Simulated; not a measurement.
Process, species as SMILES: C[Si](N)(N)N + H+ -> C[Si](N)(N)[NH3+]
Structures are relaxed separately at B3LYP-D3(BJ)/def2-TZVP, one conformer each, not searched for the lowest. Frequencies are from the program.
Geometry of the first species:
SMILES: [Si](N)(C)(N)N
```xyz
14

Si    -0.0256     0.0040     0.0062
C      1.7285    -0.4524    -0.4638
N     -0.3742    -0.9184     1.4226
N     -0.9506    -0.1876    -1.4382
N     -0.3696     1.6165     0.4874
H      2.0719     0.1462    -1.3094
H      2.4105    -0.2831     0.3714
H      1.8104    -1.5053    -0.7493
H     -1.2672    -0.8307     1.8825
H     -0.0002    -1.8475     1.5325
H     -1.9374     0.0191    -1.4442
H     -0.7306    -0.9215    -2.0926
H     -0.0948     1.9508     1.3963
H     -0.4151     2.3569    -0.1931
```

Property: proton affinity (enthalpy at 298 K, with B3LYP-D3(BJ) rigid-rotor harmonic-oscillator terms), positive where the reaction releases energy, in kcal/mol. Cores are frozen in the correlated levels unless marked. No spin-orbit coupling. Non-relativistic. CBS(X,Y): correlation extrapolated as X^-3; Hartree-Fock from the larger set. The bracket is a focal-point correction in the basis named.

```json
[
 {"level": "r2SCAN/def2-TZVPD", "program": "unnamed code", "proton affinity (kcal/mol)": "225.4"},
 {"level": "PBE0/def2-TZVP", "program": "unnamed code", "proton affinity (kcal/mol)": "227.1"},
 {"level": "LC-wPBE/def2-TZVPD", "program": "unnamed code", "proton affinity (kcal/mol)": "226.6"},
 {"level": "B2GP-PLYP/def2-TZVPD", "program": "unnamed code", "proton affinity (kcal/mol)": "___"},
 {"level": "PBE-QIDH/def2-TZVPD", "program": "unnamed code", "proton affinity (kcal/mol)": "___"},
 {"level": "RI-MP2/CBS(cc-pV(T+d)Z,cc-pV(Q+d)Z)+[CCSD(T)-MP2]/cc-pV(T+d)Z", "program": "unnamed code", "proton affinity (kcal/mol)": "___"}
]
```

**Question.** Complete the blanks.

**Answer.** 
- B2GP-PLYP/def2-TZVPD, proton affinity (kcal/mol): 223.6
- PBE-QIDH/def2-TZVPD, proton affinity (kcal/mol): 225.2
- RI-MP2/CBS(cc-pV(T+d)Z,cc-pV(Q+d)Z)+[CCSD(T)-MP2]/cc-pV(T+d)Z, proton affinity (kcal/mol): 224.0
